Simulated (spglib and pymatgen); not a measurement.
Simulated powder pattern, Co Kα, λ = 1.79026 Å (kinematic, ideal powder, no thermal factors, no anomalous dispersion; the 14 strongest lines at most, above 1 %, up to 2θ = 90°):

| 2θ (°) | I/Imax (%) |
|---|---|
| 27.12 | 74 |
| 28.61 | 82 |
| 31.84 | 48 |
| 31.94 | 56 |
| 32.52 | 69 |
| 32.79 | 100 |
| 33.68 | 21 |
| 37.96 | 53 |
| 38.47 | 26 |
| 38.99 | 31 |
| 44.71 | 23 |
| 46.15 | 67 |
| 54.59 | 24 |
| 59.44 | 33 |

**Question.** Pick the candidate that matches the pattern.
A. RbV5S8, C2/m (No. 12), a = 17.7979 Å, b = 3.2923 Å, c = 8.5459 Å, α = γ = 90.00°, β = 104.34°
B. Rb3FeS3, Cmce (No. 64), a = 19.1811 Å, b = 6.9562 Å, c = 13.0539 Å, α = β = γ = 90.00°
C. Rb2Co3S4, Ibam (No. 72), a = 5.3791 Å, b = 10.7919 Å, c = 12.9273 Å, α = β = γ = 90.00°
D. Ta3FeS6, P6₃22 (No. 182), a = b = 5.7444 Å, c = 11.8511 Å, α = β = 90.00°, γ = 120.00°

**Answer.** B, Rb3FeS3, Cmce (No. 64), a = 19.1811 Å, b = 6.9562 Å, c = 13.0539 Å, α = β = γ = 90.00°

Other candidates: Ta3FeS6, DFT-relaxed, Materials Project mp-1189616; RbV5S8, DFT-relaxed, Materials Project mp-1104630; Rb2Co3S4, DFT-relaxed, Materials Project mp-1179796.

Coordinates from mp-1193685 of the Materials Project (computed, not measured). Analysis: spglib and pymatgen, 0.01 Å.
